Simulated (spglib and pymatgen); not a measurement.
# Sm2MnGa6 structure problem

This cell was written in a non-standard basis with a shifted origin.

```cif
data_Ga6MnSm2
_chemical_formula_sum 'Ga6 Mn1 Sm2'
_space_group_name_H-M_alt 'P 1'
_space_group_IT_number 1
_cell_length_a 15.25462
_cell_length_b 10.78665
_cell_length_c 10.78665
_cell_angle_alpha 146.443
_cell_angle_beta 19.471
_cell_angle_gamma 160.529
loop_
_space_group_symop_operation_xyz
  'x, y, z'
loop_
_atom_site_label
_atom_site_type_symbol
_atom_site_fract_x
_atom_site_fract_y
_atom_site_fract_z
_atom_site_occupancy
Ga1 Ga 0.11659 0.82956 0.59391 1
Ga2 Ga 0.11659 0.26106 0.02541 1
Ga3 Ga 0.68509 0.39806 0.02541 1
Ga4 Ga 0.68509 0.82956 0.45691 1
Ga5 Ga 0.54809 0.26106 0.59391 1
Ga6 Ga 0.25359 0.39806 0.45691 1
Mn1 Mn 0.40084 0.82956 0.02541 1
Sm1 Sm 0.15084 0.82956 0.02541 1
Sm2 Sm 0.65084 0.82956 0.02541 1
```

Q: Determine the space group and list the independent atoms.

A: Cubic, point group m-3m, Pearson symbol cF36; the primitive cell holds 9 atoms. Sites, in one of the equivalent choices of origin:

Space group Fm-3m (No. 225); a = b = c = 8.8073 Å, α = β = γ = 90.00°

| atom | site | symmetry | x | y | z |
|---|---|---|---|---|---|
| Sm | 8c | -43m | 0.2500 | 0.2500 | 0.2500 |
| Mn | 4b | m-3m | 0.5000 | 0.5000 | 0.5000 |
| Ga | 24e | 4m.m | 0.0000 | 0.0000 | 0.2157 |

Coordinates from mp-1079654 of the Materials Project (computed, not measured). By spglib and pymatgen, symprec 0.01 Å.
